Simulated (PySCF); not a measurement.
Gas-phase reaction: C3H4 (allene) + 2 SiH4 ⇌ (CH3)2SiH2 + CH3SiH

Computed with PySCF and rigid-rotor harmonic-oscillator thermochemistry at 1 bar. † marks an energy on the PBE0/def2-TZVP geometry and frequencies; other levels use their own. MP2 and CCSD(T) freeze the core. 6-31G* has spherical d functions here. All species are closed-shell singlets. B3LYP is the form with VWN-RPA correlation. CH3SiH: computed as isolated molecules; such fragments, hydroxides, amides, oligomers or adducts are transient or little studied in the gas. MP2 isn't extrapolated to the basis-set limit; its ΔH°(298 K) is -118.9 kJ in def2-SVP and -133.7 kJ in def2-TZVPP. CCSD(T) isn't extrapolated to the basis-set limit; its ΔH°(298 K) is -106.8 kJ in def2-SVP and -125.9 kJ in def2-TZVPP. The harmonic model lacks anharmonicity and excited electronic states, which grow with temperature; levels with a mode under 35 cm⁻¹ are left out. Internal rotation in (CH3)2SiH2, CH3SiH is treated as a harmonic vibration of one conformer, which makes the entropy rough.

```json
[
 {"level": "B3LYP/6-31G*", "ΔE electronic, kJ": "-145", "ΔH°(298 K), kJ": "-109", "ΔS°(298 K), J/K": "-94", "ΔG°(1400 K), kJ": "18"},
 {"level": "CCSD(T)/def2-TZVPP†", "ΔE electronic, kJ": "-161", "ΔH°(298 K), kJ": "-126", "ΔS°(298 K), J/K": "-93", "ΔG°(1400 K), kJ": "-1"},
 {"level": "HF/6-31G*", "ΔE electronic, kJ": "-144", "ΔH°(298 K), kJ": "-108", "ΔS°(298 K), J/K": "-96", "ΔG°(1400 K), kJ": "20"},
 {"level": "HF/def2-TZVP†", "ΔE electronic, kJ": "-119", "ΔH°(298 K), kJ": "-85", "ΔS°(298 K), J/K": "-93", "ΔG°(1400 K), kJ": "40"},
 {"level": "MP2/def2-SVP†", "ΔE electronic, kJ": "-154", "ΔH°(298 K), kJ": "-119", "ΔS°(298 K), J/K": "-93", "ΔG°(1400 K), kJ": "6"},
 {"level": "PBE0/def2-QZVP†", "ΔE electronic, kJ": "-172", "ΔH°(298 K), kJ": "-137", "ΔS°(298 K), J/K": "-93", "ΔG°(1400 K), kJ": "-12"},
 {"level": "PBE0/def2-SVP†", "ΔE electronic, kJ": "-171", "ΔH°(298 K), kJ": "-136", "ΔS°(298 K), J/K": "-93", "ΔG°(1400 K), kJ": "-11"},
 {"level": "PBE0/def2-TZVP", "ΔE electronic, kJ": "-169", "ΔH°(298 K), kJ": "-134", "ΔS°(298 K), J/K": "-93", "ΔG°(1400 K), kJ": "-9"},
 {"level": "r2SCAN/def2-TZVP†", "ΔE electronic, kJ": "-152", "ΔH°(298 K), kJ": "-118", "ΔS°(298 K), J/K": "-93", "ΔG°(1400 K), kJ": "7"},
 {"level": "LDA/def2-TZVP†", "ΔE electronic, kJ": "-188", "ΔH°(298 K), kJ": "-153", "ΔS°(298 K), J/K": "-93", "ΔG°(1400 K), kJ": "-29"},
 {"level": "ωB97X-V/def2-TZVP†", "ΔE electronic, kJ": "-163", "ΔH°(298 K), kJ": "-129", "ΔS°(298 K), J/K": "-93", "ΔG°(1400 K), kJ": "-4"}
]
```
ΔH° is lowest at LDA/def2-TZVP† and highest at HF/def2-TZVP†. No reference value is set beside these.
